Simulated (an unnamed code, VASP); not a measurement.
# Cross-check of NiSb (Breithauptite) between VASP and the unnamed code, part 2 of 2

One calculation is typed for both programs; each brings its own data sets and cutoff. How far apart do they land?

VASP 6.6.1 and the unnamed code.

So far: Set-up; VASP: relaxation of cell and atoms, PBE.

The database entry behind the starting cell differs from later determinations by our own check (c about 0.3 % short), so it need not match the best structure at ambient conditions.

## 3. The unnamed code: relaxation of cell and atoms, PBE

Level of this step: the unnamed code beside VASP: Kohn-Sham DFT, plane waves, PBE (unnamed code).

The unnamed code runs on its default PAW (the set named soft_2) files.

The same cell, functional, mesh and smearing now go to the unnamed code, which takes its cutoff from its data sets.

The input, input.yaml:

```yaml
crystal:
  lattice:
    - [3.9668936185, 0.0, 0.0]
    - [-1.9834468093, 3.4354306478, 0.0]
    - [0.0, 0.0, 5.1706963663]
  atoms:
    - { symbol: Sb, position: [0.6666666667, 0.3333333333, 0.75] }
    - { symbol: Sb, position: [0.3333333333, 0.6666666667, 0.25] }
    - { symbol: Ni, position: [0.0, 0.0, 0.5] }
    - { symbol: Ni, position: [0.0, 0.0, 0.0] }
hamiltonian:
  xc: pbe
  pseudopotentials: { kind: paw }
magnetization:
  spin_polarized: true
kpoints:
  mp_grid: { grid: [12, 12, 8] }
scf:
  occupations: { method: gaussian, width: 0.05 }
relax:
  f_tol: 0.01
  max_steps: 60
  cell: { stress_tol: 0.05 }
output:
  forces: true
  stress: true
```

Started as:

```sh
dft run input.yaml --threads 4 --pin off --max-ram 9216MiB --backend cpu --events-out ev --progress --plain --runs-dir out
```

Numbers of over 12 decimals in the logs are rounded to 6 here.

The program printed:

```text
Engine: dft, aarch64-unknown-linux-gnu
Pseudopotentials: kind: paw
Pseudopotential: Sb, paw, valence charge 15, recommended cutoff 420 eV (normal), Sb.paw
Pseudopotential: Ni, paw, valence charge 18, recommended cutoff 420 eV (normal), Ni.paw
Functional definition: PBE
  parameter kappa = 0.804
  parameter beta = 0.066725
  exchange = pbe_x(kappa = kappa, mu = beta*pi^2/3)
  correlation = pbe_c(beta = beta)
Crystal: 4 atoms, lattice volume = 70.466 Å³
Basis set: ecut = 420 eV, 1409 PW (Γ), exchange–correlation on 54×54×72 points (8 copies of the dense FFT grid, shifted against one another)
Bands: 40, of which v1, the nominal top of the filled ones, is band 33 counted from 1 (32 counted from 0)
Symmetry: 24 space group operations
Space group: P63/mmc (ITA 194), of the structure as read, at distance tolerance 4.1e-5 Å
k-points: 95 of 1152
Non-local potential: Sb, projectors of the file, l = 0: 2, l = 1: 2, l = 2: 2, l = 3: 2
Non-local potential: Ni, projectors of the file, l = 0: 3, l = 1: 2, l = 2: 3, l = 3: 1
PAW form: soft (Blöchl's): semilocal exchange-correlation on the pseudo side does not see the compensation charge
PAW one-centre angular grid: Sb, 590 points (default); XC on 64 Gauss nodes
PAW one-centre angular grid: Ni, 590 points (default); XC on 64 Gauss nodes
Initial density: superposition of atomic densities (chi_scale 0.1, normalization cell, long waves kept (reshape's long-wave potential 0.00 eV rms))
Initial wavefunctions: pseudopotential atomic-orbital guess
Functional: x = pbe(κ = 0.804, μ = 0.219515), c = pbe(β = 0.066725)
SCF iter   1: F=—  HF=-24654.254521 eV  |F-HF|=—  |Δ(HF+E_count)|=         —  Δρ=1.08e-1 (↑1.08e-1 ↓1.08e-1)  dr2=3.04e1  dr2_m=0.00e0  M=0.000 μB ∫|m|=0.000 μB  β_m=0.30  ethr=3.10e-3  ⟨swp⟩=6.4  Hψ=14726  notcnv=0  defer=3
preconditioner: auto → Kerker (q_TF=auto, 2.699 Å⁻¹)  [metal: Δε(μ)=0.010 eV  Ē_g=17.968 eV  σ=0.050 eV  W_gap=0.11  n_scr=22 (ndim 8)  ℏωp=31.3 eV  f_vac=0.000  D(μ)=1.56/eV (n_scr^D=8)]
spin=Collinear: Kerker preconditioning applied to the charge; magnetization (m = ρ↑ − ρ↓) channel mixes plain (no charge-response kernel on spin).
SCF iter   2: F=—  HF=-24650.636703 eV  |F-HF|=—  |Δ(HF+E_count)|=    3.62e0  Δρ=2.75e-2 (↑2.75e-2 ↓2.75e-2)  dr2=1.88e0  dr2_m=0.00e0  M=0.000 μB ∫|m|=0.000 μB  β_m=0.29  ethr=3.10e-3  ⟨swp⟩=3.9  Hψ=8834  notcnv=0  defer=212
preconditioner: auto → Resta (q_TF=auto, 2.699 Å⁻¹)  ε∞=4.1  [insulator: Δε(μ)=0.055 eV  Ē_g=17.691 eV  σ=0.050 eV  W_gap=0.57  n_scr=22 (ndim 8)  ℏωp=31.3 eV  f_vac=0.000  D(μ)=1.14/eV (n_scr^D=2)  ε∞_Penn≈4.1]
spin=Collinear: Resta preconditioning applied to the charge; magnetization (m = ρ↑ − ρ↓) channel mixes plain (no charge-response kernel on spin).
SCF iter   3: F=—  HF=-24649.963268 eV  |F-HF|=—  |Δ(HF+E_count)|=   6.73e-1  Δρ=1.56e-2 (↑1.56e-2 ↓1.56e-2)  dr2=1.49e0  dr2_m=0.00e0  M=0.000 μB ∫|m|=0.000 μB  β_m=0.51  ethr=2.85e-3  ⟨swp⟩=2.1  Hψ=5966  notcnv=0  defer=199
SCF iter   4: F=—  HF=-24646.955061 eV  |F-HF|=—  |Δ(HF+E_count)|=    3.01e0  Δρ=1.20e-1 (↑5.28e-2 ↓1.20e-1)  dr2=2.69e0  dr2_m=4.73e0  M=3.401 μB ∫|m|=3.401 μB  ethr=2.26e-3  ⟨swp⟩=2.6  Hψ=5851  notcnv=0  defer=202
Mixer restart at iter 4: flushing history
SCF iter   5: F=—  HF=-24649.072952 eV  |F-HF|=—  |Δ(HF+E_count)|=         —  Δρ=6.64e-2 (↑6.64e-2 ↓2.90e-2)  dr2=7.75e-1  dr2_m=1.40e0  M=0.993 μB ∫|m|=1.044 μB  β_m=0.51  ethr=2.26e-3  ⟨swp⟩=3.7  Hψ=13549  notcnv=0  defer=152
SCF iter   6: F=—  HF=-24649.551859 eV  |F-HF|=—  |Δ(HF+E_count)|=   4.79e-1  Δρ=7.55e-2 (↑1.46e-2 ↓7.55e-2)  dr2=2.42e0  dr2_m=1.15e0  M=0.439 μB ∫|m|=0.508 μB  β_m=0.60  ethr=1.17e-3  ⟨swp⟩=2.7  Hψ=15562  notcnv=0  defer=354
SCF iter   7: F=—  HF=-24650.610812 eV  |F-HF|=—  |Δ(HF+E_count)|=    1.06e0  Δρ=9.08e-2 (↑9.08e-2 ↓6.24e-2)  dr2=1.13e1  dr2_m=1.49e-1  M=0.516 μB ∫|m|=0.576 μB  β_m=0.11  ethr=1.17e-3  ⟨swp⟩=3.7  Hψ=17386  notcnv=0  defer=419  recentre
SCF iter   8: F=—  HF=-24649.345288 eV  |F-HF|=—  |Δ(HF+E_count)|=    1.27e0  Δρ=2.95e-2 (↑2.46e-2 ↓2.95e-2)  dr2=3.51e-2  dr2_m=4.71e-1  M=0.446 μB ∫|m|=0.507 μB  β_m=0.32  ethr=1.17e-3  ⟨swp⟩=3.0  Hψ=17112  notcnv=0  defer=408
SCF iter   9: F=—  HF=-24649.451430 eV  |F-HF|=—  |Δ(HF+E_count)|=   1.06e-1  Δρ=6.56e-3 (↑5.60e-3 ↓6.56e-3)  dr2=2.20e-3  dr2_m=2.28e-2  M=0.056 μB ∫|m|=0.148 μB  β_m=0.47  ethr=5.32e-5  ⟨swp⟩=2.4  Hψ=13674  notcnv=0  defer=405
SCF iter  10: F=—  HF=-24649.455912 eV  |F-HF|=—  |Δ(HF+E_count)|=   4.48e-3  Δρ=2.73e-3 (↑2.73e-3 ↓2.58e-3)  dr2=1.07e-4  dr2_m=4.53e-3  M=0.029 μB ∫|m|=0.068 μB  β_m=0.49  ethr=3.33e-6  ⟨swp⟩=2.0  Hψ=12285  notcnv=0  defer=405
SCF iter  11: F=—  HF=-24649.457026 eV  |F-HF|=—  |Δ(HF+E_count)|=   1.11e-3  Δρ=1.17e-3 (↑1.17e-3 ↓3.10e-4)  dr2=7.22e-4  dr2_m=3.03e-4  M=0.005 μB ∫|m|=0.025 μB  β_m=0.74  ethr=1.62e-7  ⟨swp⟩=2.5  Hψ=13566  notcnv=0  defer=405
Mixer restart at iter 11: flushing history
SCF iter  12: F=—  HF=-24649.457163 eV  |F-HF|=—  |Δ(HF+E_count)|=         —  Δρ=4.33e-5 (↑4.33e-5 ↓4.33e-5)  dr2=1.38e-6  dr2_m=0.00e0  M=0.000 μB ∫|m|=0.000 μB  β_m=0.74  ethr=1.62e-7  ⟨swp⟩=6.0  Hψ=10680  notcnv=0  defer=185
[...]
SCF 1 converged in 17 iterations: F = -24649.457162 eV  dr2 = 1.46e-9
  greatest PAW one-centre occupation: 1.001 electrons in one spin orbital (limit 2), on the Ni atom at site 2 (counted from 0), in its partial waves of l = 1
the input gives no starting moments: this run first made a single point of its starting geometry. This run's own SCFs start from that state's density, with no starting moments from it.
Initial density: read from a saved state, or passed on in memory by an earlier SCF of this step, an earlier step, the calling program or the single point that the run made first
Stability of the state it starts from, as read at its close in the collinear treatment: not read negative (Ritz values of 1 − χ₀K, real part plus size of imaginary part, from 0.93 to 1.4, by its mixing steps under the symmetry group of the SCF that read it); nothing settles its magnetic order
iter 1 solved again at ethr=1.26e-7 eV; its pass at ethr=3.10e-3 eV (dr2=8.32e-5 eV) is discarded
SCF iter   1: F=—  HF=-24649.457162 eV  |F-HF|=—  |Δ(HF+E_count)|=         —  Δρ=8.78e-7 (↑8.78e-7 ↓8.78e-7)  dr2=2.18e-9  dr2_m=0.00e0  M=0.000 μB ∫|m|=0.000 μB  β_m=0.30  ethr=1.26e-7  ⟨swp⟩=3.1  Hψ=25991  notcnv=0
eigensolver tolerance schedule: the retry pair's looser diagonalisation over-reported the residual by 38230.02 of it (diagonalisation noise at an unbounded share of the residual, at the tolerance the schedule requests for it); recorded, not acted on — ethr = c·dr2/N_el stays at c = 1.0e-1
preconditioner: auto → Kerker (q_TF=auto, 2.699 Å⁻¹)  [metal: Δε(μ)=0.028 eV  Ē_g=17.991 eV  σ=0.050 eV  W_gap=0.29  n_scr=22 (ndim 8)  ℏωp=31.3 eV  f_vac=0.006  D(μ)=1.67/eV (n_scr^D=8)]
spin=Collinear: Kerker preconditioning applied to the charge; magnetization (m = ρ↑ − ρ↓) channel mixes plain (no charge-response kernel on spin).
SCF iter   2: F=-24649.457162 eV  HF=-24649.457162 eV  |F-HF|=5.97e-10  |Δ(HF+E_count)|=   3.02e-8  Δρ=6.17e-7 (↑6.17e-7 ↓6.17e-7)  dr2=7.91e-10  dr2_m=0.00e0  M=0.000 μB ∫|m|=0.000 μB  ethr=3.30e-12  ⟨swp⟩=4.3  Hψ=13544  notcnv=0
SCF 2 converged in 2 iterations: F = -24649.457162 eV  dr2 = 7.91e-10
  greatest PAW one-centre occupation: 1.001 electrons in one spin orbital (limit 2), on the Ni atom at site 3 (counted from 0), in its partial waves of l = 1
relax step   1: F+E_penalty+E_count = -24649.45716237 eV  Δ(F+E_penalty+E_count) = +0.000e0 eV  max|allowed force component| = 9.830e-18 eV/Å  Δτ_max = 0.0000 Å  P = +0.167 GPa  Ω = 70.466 Å³  (2 SCF iters, dr2 threshold 1.00e-7 eV, accepted)
[...]
relax step   2: F+E_penalty+E_count = -24649.45740789 eV  Δ(F+E_penalty+E_count) = -2.455e-4 eV  max|allowed force component| = 1.156e-17 eV/Å  Δτ_max = 0.0000 Å  P = -0.071 GPa  Ω = 70.615 Å³  energy of the carried Pulay correction = -5.704e-5 eV  (6 SCF iters, dr2 threshold 2.51e-7 eV, accepted)
[...]
relax step   3: F+E_penalty+E_count = -24649.45744476 eV  Δ(F+E_penalty+E_count) = -3.686e-5 eV  max|allowed force component| = 7.286e-17 eV/Å  Δτ_max = 0.0000 Å  P = +0.012 GPa  Ω = 70.564 Å³  energy of the carried Pulay correction = -3.724e-5 eV  (5 SCF iters, dr2 threshold 3.70e-8 eV, accepted)
[...]
relax step   4: F+E_penalty+E_count = -24649.45748189 eV  Δ(F+E_penalty+E_count) = -3.713e-5 eV  max|allowed force component| = 7.748e-17 eV/Å  Δτ_max = 0.0000 Å  P = +0.011 GPa  Ω = 70.564 Å³  stress off target by 1.86e-2 GPa  SCF on the basis re-selected at this cell (its energy is not comparable with the rows above)  (7 SCF iters)
basis re-selected at this cell: Δ(F+E_penalty+E_count) = -3.713e-5 eV, ΔP = -0.001 GPa vs the last step (what re-selecting the basis moved, of the pressure what is left beyond the Pulay correction that the steps carried, after the strain that the cell walked since its last selection, with what the two solves' SCF thresholds leave and, on support functions, any second-order correction that the steps lacked; it is no m [...]
SCF converged after 7 iterations
Magnetization: 0.0000 μB (33.0000 up, 33.0000 down)
Absolute magnetization: 0.0000 μB (∫|ρ↑−ρ↓|)
Spin contamination: 0.0000 ħ² per cell (⟨S²⟩ above its minimum at these occupations)
Per-site moments (μB) at R_I (Å): [(0.0, 1.085752), (0.0, 1.085752), (0.0, 1.064007), (0.0, 1.064007)]
Free energy (F): -24649.457482 eV
Harris-Foulkes:  -24649.457482 eV  (|F-HF|=1.46e-11)
Internal energy: -24649.455301 eV  (E = F + TS)
E sigma→0 (E₀):  -24649.456391 eV
Entropy (-TS):   -0.002181 eV (-0.545 meV/atom)
Fermi energy:    14.731218 eV
--- Per-component energies (eV) ---
  E_band       = -896.438355
  E_kinetic    = 985.897903
  E_local      = -11216.524843  (includes V_loc(G=0)·N_el)
  E_nonlocal   = 2007.703011
  E_hartree    = 4901.129249
  E_xc         = -447.436622
  E_vxc        = -412.764626  (∫ρ·V_xc dr)
  E_paw        = -12423.163064  (= ΣΔE_a)
  E_vpaw       = -2063.008730  (= ΣTr[D̂ρ^β])
  E_aug_tail   = 0.001026  (compensation charges beyond the density's cutoff)
  E_ewald      = -8457.061960
  E_smearing   = -0.002181  (= −TS)
  E_closure    = -0.000000  (closes the sum)
  Σ components = -24649.457482   (vs F -24649.457482, Δ=0.00e0)
--- Forces (eV/Å), atoms counted from 1 ---
  atom   1  Sb    -0.00000000    -0.00000000     0.00000000
  atom   2  Sb     0.00000000     0.00000000    -0.00000000
  atom   3  Ni     0.00000000     0.00000000     0.00000000
  atom   4  Ni     0.00000000     0.00000000     0.00000000
  max |Σ_I F_I| component: 1.39e-17 eV/Å
--- Stress (GPa, compression-positive) ---
        0.007274      -0.000000       0.000000
       -0.000000       0.007274       0.000000
        0.000000       0.000000       0.018619
  P = ⅓ Tr σ = 0.0111 GPa (0.111 kbar)
--- Relaxed structure (3 steps of the walk, 3 accepted, 1 SCFs on fresh bases) ---
  F+E_penalty+E_count = -24649.45748189 eV   max|allowed force component| = 7.748e-17 eV/Å   (the final SCF, on the basis selected at the relaxed cell)
  cell:  # Å, volume = 70.5635 Å³
    - [3.974200, 2.892064816016014e-11, 0]
    - [-1.987100, 3.441758, 0]
    - [0, 0, 5.158820]
  atoms:
    - { symbol: Sb, position: [0.666667, 0.333333, 0.75] }
    - { symbol: Sb, position: [0.333333, 0.666667, 0.25] }
    - { symbol: Ni, position: [0, 0, 0.5] }
    - { symbol: Ni, position: [0, 0, 0] }
```

Wall time 21 s (4 threads of Arm Neoverse V1, shared host); peak memory 0.65 GiB; 78 s of CPU time.

## 4. Differences

Known differences besides the PAW data sets themselves: both relaxations stop at a tolerance, which leaves soft axes loose, and VASP keeps its plane-wave basis; the data sets hold 66 valence electrons in the unnamed code (default PAW (the set named soft_2) files) and 30 in VASP; the cutoff is 420 eV in the unnamed code and 450 eV in VASP; the unnamed code adds a Pulay correction to the stress that steers its cell, VASP none. Total energies have different zeros and are not compared.

Compared:

```csv
quantity,unnamed code,VASP,difference
volume (Å³),70.56,70.44,+0.18 %
"edge a after relaxation, in the typed setting (Å)",3.974,3.970,+0.09 %
"edge c after relaxation, in the typed setting (Å)",5.159,5.159,+0.00 %
```

The walks stopped with 0.01 GPa left in the unnamed code and 0.00 GPa in VASP; each walk ends within a tolerance, so the volume difference is uncertain by about these residues over the bulk modulus, most in soft cells.

## 5. VASP: relaxation of cell and atoms, r2SCAN with rVV10

The relaxed volume is the usual yardstick between codes: its relative difference is about their pressure difference at one cell divided by the bulk modulus. The cell compared in this pair holds 67.92 Å³, against 70.47 Å³ for the pair before.

The input, INCAR:

```
SYSTEM = NiSb
PREC = Accurate
ENCUT = 450
EDIFF = 1E-06
NELM = 100
ISMEAR = 0
SIGMA = 0.05
LREAL = .FALSE.
ALGO = Normal
METAGGA = R2SCAN
LUSE_VDW = .TRUE.
IVDW_NL = 2
BPARAM = 11.95
CPARAM = 0.0093
LASPH = .TRUE.
NBANDS = 23
ISPIN = 2
MAGMOM = 0 0 0 0
LMAXMIX = 4
LORBIT = 11
LWAVE = .FALSE.
LCHARG = .FALSE.
KPAR = 8
IBRION = 2
NSW = 50
ISIF = 3
EDIFFG = -0.006
```

The input, POSCAR:

```
NiSb
1.0
    3.9176348456      0.0000000000      0.0000000000
   -1.9588174229      3.3927712991      0.0000000000
    0.0000000000      0.0000000000      5.1097478359
Sb Ni
2 2
Direct
    0.6666666667      0.3333333333      0.7500000000
    0.3333333333      0.6666666667      0.2500000000
    0.0000000000      0.0000000000      0.5000000000
    0.0000000000      0.0000000000      0.0000000000
```

The input, KPOINTS:

```
Automatic mesh
0
Gamma
12 12 8
0 0 0
```

The projector-augmented-wave data sets are Sb and Ni (PBE family, release 64).

Started as:

```sh
mpirun -np 8 vasp_std
```

The program printed:

```text
[banner, memory and clock lines left out]
running    8 mpi-ranks, on    1 nodes
[...]
[... a notice as in an earlier step ...]

|                                                                             |
|               ----> ADVICE to this user running VASP <----                  |
|                                                                             |
|     You have switched on vdW-DFT.                                           |
|     This routine was written and supplied by Jiri Klimes. We recommend      |
|     that you carefully read and cite the following publications:            |
|       J. Klimes, D.R. Bowler, A. Michelides                                 |
|          J. Phys.: Cond Matt. 22 022201 (2010)                              |
|       J. Klimes, D.R. Bowler, A. Michelides                                 |
|          Phys. Rev. B. 83, 195131 (2011)                                    |
|     and references therein.                                                 |
[...]
Total rVV10 correction in eV:      0.7455879    41.0182334
Total rVV10 correction in eV:      0.7455879    41.0182334
Total rVV10 correction in eV:      0.7455879    41.0182334
DAV:  15    -0.756146842222E+02    0.60542E-06   -0.31068E-06  7932   0.223E-02
Total rVV10 correction in eV:      0.7456079    41.0182334
Total rVV10 correction in eV:      0.7456079    41.0182334
Total rVV10 correction in eV:      0.7456079    41.0182334
Total rVV10 correction in eV:      0.7456079    41.0182334
Total rVV10 correction in eV:      0.7456079    41.0182334
Total rVV10 correction in eV:      0.7456079    41.0182334
Total rVV10 correction in eV:      0.7456079    41.0182334
Total rVV10 correction in eV:      0.7456079    41.0182334
Total rVV10 correction in eV:      0.7455967    41.0182334
Total rVV10 correction in eV:      0.7455967    41.0182334
Total rVV10 correction in eV:      0.7455967    41.0182334
Total rVV10 correction in eV:      0.7455967    41.0182334
Total rVV10 correction in eV:      0.7455967    41.0182334
Total rVV10 correction in eV:      0.7455967    41.0182334
Total rVV10 correction in eV:      0.7455967    41.0182334
Total rVV10 correction in eV:      0.7455967    41.0182334
   1 F= -.75614684E+02 E0= -.75613896E+02  d E =-.756147E+02  mag=     0.0000
[...]
reached required accuracy - stopping structural energy minimisation
```

From OUTCAR (step 5):

```text
  Total        0.0171309      0.0171309      0.0148940     -0.0000000      0.0000000      0.0000000
  in kB        0.4041221      0.4041221      0.3513524     -0.0000000      0.0000000      0.0000000
  external PRESSURE =       0.3865322 kB  Pullay stress =       0.0000000 kB

 POSITION                                       TOTAL-FORCE (eV/Angst)
 -----------------------------------------------------------------------------------
      1.95882      1.13092      3.83231        -0.000000      0.000000      0.000000
     -0.00000      2.26185      1.27744         0.000000      0.000000      0.000000
      0.00000      0.00000      2.55487        -0.000000      0.000000      0.000000
      0.00000      0.00000      0.00000        -0.000000      0.000000      0.000000
 -----------------------------------------------------------------------------------
    total drift:                               -0.000000      0.000000      0.000000

  FREE ENERGIE OF THE ION-ELECTRON SYSTEM (eV)
  ---------------------------------------------------
  free  energy   TOTEN  =       -75.6146842222 eV

  energy  without entropy=      -75.6131081244  energy(sigma->0) =      -75.61389617

 magnetization (x)
# of ion       s       p       d       tot
------------------------------------------
    1       -0.000   0.000   0.000   0.000
    2       -0.000   0.000   0.000   0.000
    3        0.000   0.000  -0.000  -0.000
    4        0.000   0.000  -0.000  -0.000
--------------------------------------------------
tot          0.000   0.000  -0.000  -0.000

[... 2 parts as in an earlier step ...]

[... 2 further parts left out ...]
[key lines of the parts left out:]
E-fermi :  10.1135
```

## 6. The unnamed code: relaxation of cell and atoms, r2SCAN with rVV10

The same cell, functional, mesh and smearing now go to the unnamed code, which takes its cutoff from its data sets.

The cell comes out of the VASP series on this material, whose earlier steps may have relaxed, scaled or displaced it; both programs get it as it stands.

input.yaml, the sections that differ from step 3:

```yaml
crystal:
  lattice:
    - [3.9176348456, 0.0, 0.0]
    - [-1.9588174229, 3.3927712991, 0.0]
    - [0.0, 0.0, 5.1097478359]
  atoms:
    - { symbol: Sb, position: [0.6666666667, 0.3333333333, 0.75] }
    - { symbol: Sb, position: [0.3333333333, 0.6666666667, 0.25] }
    - { symbol: Ni, position: [0.0, 0.0, 0.5] }
    - { symbol: Ni, position: [0.0, 0.0, 0.0] }
hamiltonian:
  xc: r2scan
  pseudopotentials: { kind: paw }
  dispersion: rvv10
# magnetization, kpoints, scf, relax, output: as in step 3
```

Started as:

```sh
dft run input.yaml --threads 4 --pin off --max-ram 9216MiB --backend cpu --events-out ev --progress --plain --runs-dir out
```

The program printed:

```text
[...]
Crystal: 4 atoms, lattice volume = 67.917 Å³
Basis set: ecut = 500 eV, 1729 PW (Γ), exchange–correlation on 128×128×180 points (64 copies of the dense FFT grid, shifted against one another)
Bands: 40, of which v1, the nominal top of the filled ones, is band 33 counted from 1 (32 counted from 0)
Symmetry: 24 space group operations
[...]
cell:  # Å, volume = 67.7318 Å³
    - [3.915449, 5.770288546147977e-11, 0.0]
    - [-1.957725, 3.390878, 0.0]
    - [0.0, 0.0, 5.101511]
  atoms:
    - { symbol: Sb, position: [0.666667, 0.333333, 0.750000] }
    - { symbol: Sb, position: [0.333333, 0.666667, 0.250000] }
    - { symbol: Ni, position: [0, 0, 0.500000] }
    - { symbol: Ni, position: [0, 0, 0] }
[key lines of the parts left out:]
SCF converged after 6 iterations
Magnetization: 0.0000 μB (33.0000 up, 33.0000 down)
Free energy (F): -24684.081447 eV
Fermi energy:    15.444116 eV
P = ⅓ Tr σ = 0.0001 GPa (0.001 kbar)
```

Elapsed: 49 s, on 4 threads; peak memory 0.95 GiB; 3.1 min of CPU time.

## 7. Differences

What differs besides the data sets and the points named for the pairs above, as far as they apply: VASP keeps PBE cores, the unnamed code makes them for the functional; the cutoff is 500 eV in the unnamed code and 450 eV in VASP. Total energies have different zeros and are not compared.

The two programs side by side:

```csv
quantity,unnamed code,VASP,difference
volume (Å³),67.73,67.92,-0.27 %
"edge a after relaxation, in the typed setting (Å)",3.915,3.918,-0.06 %
"edge c after relaxation, in the typed setting (Å)",5.101,5.110,-0.16 %
```

The walks stopped with 0.00 GPa left in the unnamed code and 0.04 GPa in VASP; each walk ends within a tolerance, so the volume difference is uncertain by about these residues over the bulk modulus, most in soft cells.

## 8. Summary of results

```json
{"difference in volume (relaxation of cell and atoms, PBE)": "0.18 %", "difference in volume (relaxation of cell and atoms, r2SCAN with rVV10)": "-0.27 %"}
```

In words: The difference in volume is -0.27 % (relaxation of cell and atoms, r2SCAN with rVV10), within the 1.2 % picked in this series as the mark of a large difference, as far as the stopping tolerances let one tell. How closely two codes agree says nothing of how well the functional describes the real material.

[Lines on the potential files, build, host, timing and source positions are cut from VASP's logs without a mark.]

[Logs are printed without paths, hosts, clocks, repeated set-up lines and the standing remarks that a program may print on its own settings, such as how far it seeks lower states.]

[Hosts, paths, dates, database ids (printed as entryN), source tags and the programs' standing remarks are cut or masked in the printed files.]
